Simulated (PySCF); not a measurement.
Gas-phase reaction: 2 InH₃ + InF₃ = 3 InH + 3 HF

Method: PySCF energies (xtb for GFN2) plus ideal-gas RRHO corrections (1 bar). † marks an energy on the PBE0/def2-TZVP geometry and frequencies; other levels use their own. MP2 and CCSD(T) freeze the core. All species are closed-shell singlets. In: scalar-relativistic def2 core potential, no spin-orbit coupling. InH₃, InH: computed as isolated molecules; such fragments, hydroxides, amides, oligomers or adducts are transient or little studied in the gas. MP2 isn't extrapolated to the basis-set limit; its ΔH°(298 K) is 209.5 kJ in def2-SVP and 123.0 kJ in def2-TZVPP. CCSD(T) isn't extrapolated to the basis-set limit; its ΔH°(298 K) is 151.1 kJ in def2-SVP and 128.2 kJ in def2-TZVPP. The harmonic model lacks anharmonicity and excited electronic states, which grow with temperature; levels with a mode under 35 cm⁻¹ are left out.

```tsv
level	ΔE electronic, kJ	ΔH°(298 K), kJ	ΔS°(298 K), J/K	ΔG°(1200 K), kJ
BLYP/def2-TZVP†	76	90	376	-356
CCSD(T)/def2-SVP†	138	151	376	-294
GFN2-xTB	82	97	356	-321
HF/def2-TZVP†	119	132	376	-313
M06-2X/def2-TZVP†	143	156	376	-289
MP2/def2-SVP†	196	210	376	-236
MP2/def2-TZVPP†	110	123	376	-322
PBE/def2-SVP	154	167	373	-274
PBE0/def2-SVP†	136	150	376	-296
ωB97M-V/def2-TZVP†	167	180	376	-265
```
ΔH° is lowest at BLYP/def2-TZVP† and highest at MP2/def2-SVP†. No reference value is set beside these.
